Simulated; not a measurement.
Cartesian coordinates (Å):
SMILES: FC(F)(Cl)Cl
```xyz
5

F     -0.0326    -0.8955    -1.0460
C     -0.0023    -0.0840     0.0026
F     -0.0142    -0.8307     1.0986
Cl    -1.4278     0.9448    -0.0163
Cl     1.4769     0.8654    -0.0388
```
Charge 0, spin multiplicity 1.

Computed with frozen-core CCSD(T)/cc-pVTZ // PBE0-D3(BJ)/def2-TZVP.

- HF energy: -1155.85684 Ha
- MP2 correlation energy: -1.03646 Ha

### Question
Estimate the CCSD correlation energy, the (T) correction, the total energy and the T1 diagnostic.

### Answer

The CCSD correlation energy comes out as -1.06300 Ha and the (T) correction comes out as -0.04118 Ha. The CCSD(T) total energy is -1156.96102 Ha and the T1 diagnostic is 0.011.
